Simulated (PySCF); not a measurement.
Gas-phase reaction: 3 GaH + 3 C₄H₁₀ (n-butane) ⇌ 3 GaH(CH₃)₂ + 2 C₃H₆ (propylene)

Computed with PySCF and rigid-rotor harmonic-oscillator thermochemistry at 1 bar. † marks an energy on the PBE0/def2-TZVP geometry and frequencies; other levels use their own. CCSD(T) freezes the core. 6-31G* has spherical d functions here. All species are closed-shell singlets. B3LYP is the form with VWN-RPA correlation. Ga: all electrons, no relativistic terms. GaH, GaH(CH₃)₂: computed as isolated molecules; such fragments, hydroxides, amides, oligomers or adducts are transient or little studied in the gas. CCSD(T) isn't extrapolated to the basis-set limit.

```tsv
level	ΔH°(298 K), kJ
B3LYP/6-31G*	?
B3LYP/def2-TZVP†	-88
BLYP/def2-TZVP†	?
CCSD(T)/def2-SVP†	-51
PBE/def2-TZVP†	-115
```

### Question
What belongs in the gaps?

### Answer

- B3LYP/6-31G*, ΔH°(298 K), kJ: -4
- BLYP/def2-TZVP†, ΔH°(298 K), kJ: -92
